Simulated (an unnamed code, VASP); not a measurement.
# Pb2C in two plane-wave programs

Wanted: the spread between two codes on one cell, functional and k mesh. The cell is generated by rule, not measured, and may not be a known phase. The cell is taken from a series of runs on this material, whose earlier steps may have relaxed, scaled, displaced or heated it; both programs get it as it stands.

Method: plane waves, with VASP 6.6.1 beside it; PBEsol, in the unnamed code.

The structure was built from a prototype and need not be the compound's stable phase.

### 1. Starting point

Symmetry: Cmme, No. 67, orthorhombic system. Conventional cell: a = 7.323 Å, b = 7.747 Å, c = 5.307 Å, α = 90.00°, β = 90.00°, γ = 90.00°. Nearest to C lie 4 Pb at 2.26 to 2.35 Å. Nearest to Pb lie 2 C at 2.35 Å. Pb has 2 C at 2.26 Å nearest. Farther neighbours are not listed.

As a file:

```xyz
6
Lattice="5.3279 0.0000 0.1500 0.0000 5.3072 0.0000 0.1500 0.0000 5.3279" Properties=species:S:1:pos:R:3 pbc="T T T"
C     0.0000    0.0019    0.0000
C     2.7389    2.6517    2.7389
Pb    1.3695    1.3268    1.3695
Pb    4.0334    3.9804    1.4445
Pb    4.1084    1.3268    4.1084
Pb    1.4445    3.9804    4.0334
```

### 2. VASP: zone-centre phonons, PBEsol

Second derivatives magnify differences that forces hide, and they need a tight electronic threshold.

Lines of VASP's logs that name or quote its potential files are left out.

INCAR reads:

```
SYSTEM = Pb2C
PREC = Accurate
ENCUT = 600
EDIFF = 1E-08
NELM = 120
ISMEAR = 1
SIGMA = 0.15
LREAL = .FALSE.
ALGO = Normal
GGA = PS
NBANDS = 39
LORBIT = 11
LWAVE = .FALSE.
LCHARG = .FALSE.
ISIF = 2
IBRION = 8
LASPH = .TRUE.
GGA_COMPAT = .FALSE.
KPAR = 2
```

POSCAR reads:

```
Pb2C
1.0
    5.3278587033      0.0000000000      0.1499855356
    0.0000000000      5.3071740376      0.0000000000
    0.1499855356      0.0000000000      5.3278587033
C Pb
2 4
Direct
    0.0000000000      0.0003611861      0.0000000000
    0.5000000000      0.4996388139      0.5000000000
    0.2500000000      0.2500000000      0.2500000000
    0.7500000000      0.7500000000      0.2500000000
    0.7500000000      0.2500000000      0.7500000000
    0.2500000000      0.7500000000      0.7500000000
```

KPOINTS reads:

```
Automatic mesh
0
Gamma
6 6 6
0 0 0
```

PAW data sets: C and Pb_d (PBE family, release 64).

Started as:

```sh
mpirun -np 2 vasp_std
```

Numbers of over 12 decimals in the logs are rounded to 6 here.

Log:

```text
[banner, memory and clock lines left out]
running    2 mpi-ranks, on    1 nodes
 distrk:  each k-point on    1 cores,    2 groups
 distr:  one band on    1 cores,    1 groups

 POSCAR found type information on POSCAR C Pb
 POSCAR found :  2 types and       6 ions
|                                                                             |
|               ----> ADVICE to this user running VASP <----                  |
|                                                                             |
|     You enforced a specific xc type in the INCAR file but a different       |
|     [... a line on the potential file left out ...]
|     I HOPE YOU KNOW WHAT YOU ARE DOING!                                     |
|                                                                             |

 LDA part: xc-table for (Slater+PW92), standard interpolation
 POSCAR, INCAR and KPOINTS ok, starting setup
 FFT: planning ... GRIDC
 FFT: planning ... GRID_SOFT
 FFT: planning ... GRID
 WAVECAR not read
 entering main loop
       N       E                     dE             d eps       ncg     rms          rms(c)
DAV:   1     0.798395309650E+03    0.79840E+03   -0.33261E+04  4056   0.212E+03
DAV:   2     0.652620235729E+02   -0.73313E+03   -0.71682E+03  4077   0.544E+02
DAV:   3    -0.232238894438E+02   -0.88486E+02   -0.85272E+02  5134   0.223E+02
DAV:   4    -0.290260961770E+02   -0.58022E+01   -0.56049E+01  5148   0.553E+01
DAV:   5    -0.291869114522E+02   -0.16082E+00   -0.16058E+00  5292   0.952E+00    0.871E+00
DAV:   6    -0.266435212822E+02    0.25434E+01   -0.16939E+01  6181   0.240E+01    0.398E+00
DAV:   7    -0.263596939769E+02    0.28383E+00   -0.26070E+00  4631   0.794E+00    0.211E+00
DAV:   8    -0.263448812569E+02    0.14813E-01   -0.74165E-01  5965   0.331E+00    0.706E-01
DAV:   9    -0.263340795943E+02    0.10802E-01   -0.40695E-02  4926   0.143E+00    0.284E-01
DAV:  10    -0.263333528092E+02    0.72679E-03   -0.96436E-03  5623   0.589E-01    0.144E-01
DAV:  11    -0.263331462006E+02    0.20661E-03   -0.18494E-03  5188   0.259E-01    0.452E-02
DAV:  12    -0.263331303032E+02    0.15897E-04   -0.12948E-04  5957   0.120E-01    0.786E-03
DAV:  13    -0.263331307343E+02   -0.43108E-06   -0.12430E-05  5240   0.208E-02    0.584E-03
DAV:  14    -0.263331297438E+02    0.99042E-06   -0.14348E-06  5981   0.111E-02    0.366E-03
DAV:  15    -0.263331287006E+02    0.10432E-05   -0.19279E-06  5571   0.611E-03    0.224E-03
DAV:  16    -0.263331288109E+02   -0.11028E-06   -0.24606E-07  4207   0.278E-03    0.150E-03
DAV:  17    -0.263331289013E+02   -0.90427E-07   -0.42722E-08  4094   0.106E-03    0.280E-04
DAV:  18    -0.263331289359E+02   -0.34545E-07   -0.40405E-09  2693   0.626E-04    0.104E-04
DAV:  19    -0.263331289373E+02   -0.14406E-08   -0.14873E-09  2707   0.353E-04
   1 F= -.26333129E+02 E0= -.26333670E+02  d E =0.162344E-02
 Linear response reoptimize wavefunctions to high precision
DAV:   1    -0.263331289334E+02    0.39590E-08   -0.29883E-10  2658   0.149E-04
DAV:   2    -0.263331289334E+02   -0.13642E-10   -0.10133E-10  2553   0.956E-05
 Linear response DOF=           6
 Linear response progress:
  Degree of freedom:   1/  6
       N       E                     dE             d eps       ncg     rms          rms(c)
RMM:   1    -0.124127810853E+00   -0.12413E+00   -0.38317E-02 14616   0.160E+00
RMM:   2    -0.111719975570E+00    0.12408E-01   -0.96316E-03 12327   0.655E-01    0.804E-02
RMM:   3    -0.112241978915E+00   -0.52200E-03   -0.24004E-03 14979   0.269E-01    0.398E-02
RMM:   4    -0.112636715968E+00   -0.39474E-03   -0.32294E-04 14625   0.868E-02    0.121E-02
RMM:   5    -0.112661756562E+00   -0.25041E-04   -0.45093E-05 15545   0.366E-02    0.688E-03
RMM:   6    -0.112660627908E+00    0.11287E-05   -0.52447E-06 15240   0.138E-02    0.212E-03
RMM:   7    -0.112662821623E+00   -0.21937E-05   -0.23500E-08 15786   0.578E-03    0.849E-04
RMM:   8    -0.112665724546E+00   -0.29029E-05    0.36446E-07 13996   0.218E-03    0.489E-04
RMM:   9    -0.112664338951E+00    0.13856E-05    0.21813E-07 13656   0.121E-03    0.806E-05
RMM:  10    -0.112664771186E+00   -0.43223E-06    0.10899E-07 15675   0.503E-04    0.469E-05
RMM:  11    -0.112664830187E+00   -0.59002E-07    0.10364E-07 15225   0.196E-04    0.205E-05
RMM:  12    -0.112664862872E+00   -0.32685E-07    0.32923E-08 15784   0.793E-05    0.579E-06
RMM:  13    -0.112664838091E+00    0.24781E-07    0.34277E-08 14426   0.386E-05    0.227E-06
RMM:  14    -0.112664855291E+00   -0.17201E-07    0.18178E-08 16013   0.205E-05    0.650E-07
RMM:  15    -0.112664855596E+00   -0.30459E-09    0.18450E-08 15120   0.127E-05    0.414E-07
 first order change of Fermi-energy   0.16332E-03
 force on displaced ion       1 direction 1 :  -3.582   0.006   0.749
 Linear response progress:
  Degree of freedom:   2/  6
       N       E                     dE             d eps       ncg     rms          rms(c)
RMM:   1    -0.123162962961E+00   -0.12316E+00   -0.33139E-02  6453   0.168E+00
RMM:   2    -0.111482824752E+00    0.11680E-01   -0.91239E-03  5768   0.606E-01    0.869E-02
RMM:   3    -0.112041442897E+00   -0.55862E-03   -0.24297E-03  6786   0.277E-01    0.416E-02
RMM:   4    -0.112299834786E+00   -0.25839E-03   -0.30008E-04  6922   0.827E-02    0.292E-02
RMM:   5    -0.112421907033E+00   -0.12207E-03   -0.76050E-05  6980   0.408E-02    0.128E-02
[...]
RMM:   2    -0.341258889954E+00   -0.18411E-02   -0.16627E-02 13726   0.845E-01    0.743E-02
RMM:   3    -0.341485160203E+00   -0.22627E-03   -0.27201E-03 14505   0.309E-01    0.604E-02
RMM:   4    -0.341343561541E+00    0.14160E-03   -0.39167E-04 15003   0.116E-01    0.186E-02
RMM:   5    -0.341230293691E+00    0.11327E-03   -0.77411E-05 15067   0.506E-02    0.561E-03
RMM:   6    -0.341200371141E+00    0.29923E-04   -0.13208E-05 15495   0.189E-02    0.206E-03
RMM:   7    -0.341202595809E+00   -0.22247E-05   -0.92488E-07 14566   0.654E-03    0.919E-04
RMM:   8    -0.341200798926E+00    0.17969E-05    0.41624E-07 15203   0.316E-03    0.211E-04
RMM:   9    -0.341200254302E+00    0.54462E-06   -0.79562E-07 15366   0.143E-03    0.128E-04
RMM:  10    -0.341200487627E+00   -0.23333E-06   -0.20116E-07 15636   0.608E-04    0.295E-05
RMM:  11    -0.341200343262E+00    0.14437E-06    0.18770E-07 15460   0.279E-04    0.141E-05
RMM:  12    -0.341200325773E+00    0.17489E-07    0.14931E-08 15837   0.142E-04    0.582E-06
RMM:  13    -0.341200313736E+00    0.12037E-07   -0.88658E-09 15681   0.756E-05    0.328E-06
RMM:  14    -0.341200323967E+00   -0.10231E-07    0.37529E-08 15943   0.456E-05    0.131E-06
RMM:  15    -0.341200309132E+00    0.14835E-07    0.92875E-08 14312   0.285E-05    0.504E-07
RMM:  16    -0.341200307759E+00    0.13729E-08    0.43892E-08 13006   0.205E-05    0.149E-07
 first order change of Fermi-energy   0.63844E-03
 force on displaced ion       3 direction 1 :  -3.057  -3.533  -3.440
 Linear response progress:
  Degree of freedom:   4/  6
       N       E                     dE             d eps       ncg     rms          rms(c)
RMM:   1    -0.339241895863E+00   -0.33924E+00   -0.15244E-01  8027   0.382E+00
RMM:   2    -0.341117923011E+00   -0.18760E-02   -0.16451E-02  8274   0.843E-01    0.725E-02
RMM:   3    -0.341390244854E+00   -0.27232E-03   -0.27039E-03  8806   0.307E-01    0.586E-02
RMM:   4    -0.341265505659E+00    0.12474E-03   -0.38723E-04  9076   0.115E-01    0.183E-02
RMM:   5    -0.341173162189E+00    0.92343E-04   -0.85626E-05  9134   0.500E-02    0.564E-03
RMM:   6    -0.341144574256E+00    0.28588E-04   -0.17807E-05  9379   0.188E-02    0.204E-03
RMM:   7    -0.341146669971E+00   -0.20957E-05   -0.58318E-06  8816   0.652E-03    0.916E-04
RMM:   8    -0.341145042696E+00    0.16273E-05   -0.86175E-07  9252   0.309E-03    0.214E-04
RMM:   9    -0.341144537931E+00    0.50477E-06   -0.84358E-07  9308   0.141E-03    0.134E-04
RMM:  10    -0.341144838233E+00   -0.30030E-06   -0.39322E-07  9470   0.591E-04    0.300E-05
RMM:  11    -0.341144668304E+00    0.16993E-06   -0.30943E-07  9394   0.275E-04    0.134E-05
RMM:  12    -0.341144626359E+00    0.41945E-07    0.69294E-08  9617   0.136E-04    0.593E-06
RMM:  13    -0.341144610153E+00    0.16206E-07    0.19280E-08  9532   0.752E-05    0.374E-06
RMM:  14    -0.341144621925E+00   -0.11773E-07    0.57076E-08  9715   0.463E-05    0.133E-06
RMM:  15    -0.341144611885E+00    0.10041E-07    0.64138E-08  8887   0.296E-05    0.381E-07
RMM:  16    -0.341144615063E+00   -0.31787E-08    0.13615E-08  7429   0.219E-05    0.313E-07
 first order change of Fermi-energy   0.55585E-03
 force on displaced ion       3 direction 2 :  -3.535  -2.943  -3.535
 Linear response progress:
  Degree of freedom:   5/  6
       N       E                     dE             d eps       ncg     rms          rms(c)
RMM:   1    -0.338834655353E+00   -0.33883E+00   -0.11443E-01 13186   0.396E+00
RMM:   2    -0.341069979884E+00   -0.22353E-02   -0.19505E-02 13706   0.868E-01    0.879E-02
RMM:   3    -0.341218173857E+00   -0.14819E-03   -0.30881E-03 14504   0.326E-01    0.713E-02
RMM:   4    -0.341041899786E+00    0.17627E-03   -0.48575E-04 14983   0.126E-01    0.224E-02
RMM:   5    -0.340957342472E+00    0.84557E-04   -0.12235E-04 15081   0.552E-02    0.606E-03
RMM:   6    -0.340932049072E+00    0.25293E-04   -0.19938E-05 15458   0.208E-02    0.205E-03
RMM:   7    -0.340932286038E+00   -0.23697E-06   -0.92877E-06 14603   0.721E-03    0.901E-04
RMM:   8    -0.340929009417E+00    0.32766E-05   -0.42219E-06 15275   0.344E-03    0.239E-04
RMM:   9    -0.340927637894E+00    0.13715E-05   -0.14405E-06 15311   0.159E-03    0.142E-04
RMM:  10    -0.340926926760E+00    0.71113E-06   -0.63940E-07 15629   0.687E-04    0.327E-05
RMM:  11    -0.340926651331E+00    0.27543E-06   -0.14643E-07 15616   0.329E-04    0.187E-05
RMM:  12    -0.340926529399E+00    0.12193E-06   -0.10808E-07 15785   0.166E-04    0.688E-06
RMM:  13    -0.340926469921E+00    0.59478E-07   -0.30545E-08 15914   0.906E-05    0.278E-06
RMM:  14    -0.340926484046E+00   -0.14125E-07   -0.41243E-08 15632   0.540E-05    0.139E-06
RMM:  15    -0.340926461046E+00    0.23000E-07   -0.27444E-08 14340   0.355E-05    0.538E-07
RMM:  16    -0.340926458356E+00    0.26900E-08    0.10590E-08 12315   0.256E-05    0.386E-07
 first order change of Fermi-energy  -0.28489E-03
 force on displaced ion       4 direction 1 :  -4.343  -5.364   5.173
 Linear response progress:
  Degree of freedom:   6/  6
       N       E                     dE             d eps       ncg     rms          rms(c)
RMM:   1    -0.338861588347E+00   -0.33886E+00   -0.11534E-01  7995   0.396E+00
RMM:   2    -0.341063803190E+00   -0.22022E-02   -0.20043E-02  8287   0.871E-01    0.873E-02
RMM:   3    -0.341151189295E+00   -0.87386E-04   -0.31211E-03  8771   0.326E-01    0.701E-02
RMM:   4    -0.340979445202E+00    0.17174E-03   -0.49088E-04  9060   0.127E-01    0.220E-02
RMM:   5    -0.340882433985E+00    0.97011E-04   -0.94013E-05  9089   0.554E-02    0.615E-03
RMM:   6    -0.340856319933E+00    0.26114E-04   -0.20030E-05  9367   0.211E-02    0.207E-03
RMM:   7    -0.340856478368E+00   -0.15843E-06   -0.39135E-06  8780   0.730E-03    0.928E-04
RMM:   8    -0.340853577392E+00    0.29010E-05   -0.16743E-06  9279   0.357E-03    0.248E-04
RMM:   9    -0.340852294887E+00    0.12825E-05   -0.39076E-07  9259   0.161E-03    0.143E-04
RMM:  10    -0.340851722736E+00    0.57215E-06   -0.28908E-07  9496   0.685E-04    0.329E-05
RMM:  11    -0.340851522852E+00    0.19988E-06   -0.17508E-07  9473   0.334E-04    0.194E-05
RMM:  12    -0.340851392728E+00    0.13012E-06   -0.65279E-08  9588   0.166E-04    0.664E-06
RMM:  13    -0.340851354030E+00    0.38698E-07   -0.70136E-09  9663   0.883E-05    0.284E-06
RMM:  14    -0.340851354161E+00   -0.13115E-09    0.20650E-08  9420   0.511E-05    0.119E-06
 first order change of Fermi-energy  -0.26793E-03
 force on displaced ion       4 direction 2 :  -5.366  -4.356   5.366
 Linear response finished
```

(Continued in part 2 of 2.)

[Lines on the potential files, build, host, timing and source positions are cut from VASP's logs without a mark.]

[Logs are printed without paths, hosts, clocks, repeated set-up lines and the standing remarks that a program may print on its own settings, such as how far it seeks lower states.]

[Hosts, paths, dates, database ids (printed as entryN), source tags and the programs' standing remarks are cut or masked in the printed files.]

[VASP runs that did not converge can be left out without a line of their own.]
